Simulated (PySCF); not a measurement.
Gas-phase reaction: BCl + 2 HCl ⇌ BH2Cl + Cl2

Computed with PySCF (xtb for GFN2) and rigid-rotor harmonic-oscillator thermochemistry at 1 bar. † marks an energy on the PBE0/def2-TZVP geometry and frequencies; other levels use their own. MP2 and CCSD(T) freeze the core. 6-31G* has spherical d functions here. All species are closed-shell singlets. BH2Cl: computed as isolated molecules; such fragments, hydroxides, amides, oligomers or adducts are transient or little studied in the gas. MP2 isn't extrapolated to the basis-set limit; its ΔH°(298 K) is -63.3 kJ in def2-SVP and -77.1 kJ in def2-TZVPP. CCSD(T) isn't extrapolated to the basis-set limit; its ΔH°(298 K) is -45.8 kJ in def2-SVP and -58.6 kJ in def2-TZVPP. The harmonic model lacks anharmonicity and excited electronic states, which grow with temperature; levels with a mode under 35 cm⁻¹ are left out.

```json
[
 {"level": "CCSD(T)/def2-SVP†", "ΔE electronic, kJ": "-57", "ΔH°(298 K), kJ": "-46", "ΔS°(298 K), J/K": "-130", "ΔG°(1800 K), kJ": "194"},
 {"level": "CCSD(T)/def2-TZVPP†", "ΔE electronic, kJ": "-70", "ΔH°(298 K), kJ": "-59", "ΔS°(298 K), J/K": "-130", "ΔG°(1800 K), kJ": "181"},
 {"level": "GFN2-xTB", "ΔE electronic, kJ": "-255", "ΔH°(298 K), kJ": "-241", "ΔS°(298 K), J/K": "-127", "ΔG°(1800 K), kJ": "-9"},
 {"level": "HF/6-31G*", "ΔE electronic, kJ": "-95", "ΔH°(298 K), kJ": "-82", "ΔS°(298 K), J/K": "-130", "ΔG°(1800 K), kJ": "160"},
 {"level": "HF/def2-TZVP†", "ΔE electronic, kJ": "-74", "ΔH°(298 K), kJ": "-63", "ΔS°(298 K), J/K": "-130", "ΔG°(1800 K), kJ": "177"},
 {"level": "M06-2X/def2-TZVP†", "ΔE electronic, kJ": "-112", "ΔH°(298 K), kJ": "-101", "ΔS°(298 K), J/K": "-130", "ΔG°(1800 K), kJ": "139"},
 {"level": "MP2/def2-TZVPP†", "ΔE electronic, kJ": "-88", "ΔH°(298 K), kJ": "-77", "ΔS°(298 K), J/K": "-130", "ΔG°(1800 K), kJ": "162"},
 {"level": "PBE/def2-TZVP†", "ΔE electronic, kJ": "-117", "ΔH°(298 K), kJ": "-106", "ΔS°(298 K), J/K": "-130", "ΔG°(1800 K), kJ": "134"},
 {"level": "PBE0/def2-SVP†", "ΔE electronic, kJ": "-106", "ΔH°(298 K), kJ": "-95", "ΔS°(298 K), J/K": "-130", "ΔG°(1800 K), kJ": "145"},
 {"level": "PBE0/def2-TZVP", "ΔE electronic, kJ": "-116", "ΔH°(298 K), kJ": "-104", "ΔS°(298 K), J/K": "-130", "ΔG°(1800 K), kJ": "135"},
 {"level": "LDA/def2-TZVP†", "ΔE electronic, kJ": "-143", "ΔH°(298 K), kJ": "-132", "ΔS°(298 K), J/K": "-130", "ΔG°(1800 K), kJ": "108"}
]
```
ΔH° is lowest at GFN2-xTB and highest at CCSD(T)/def2-SVP†. No reference value is set beside these.
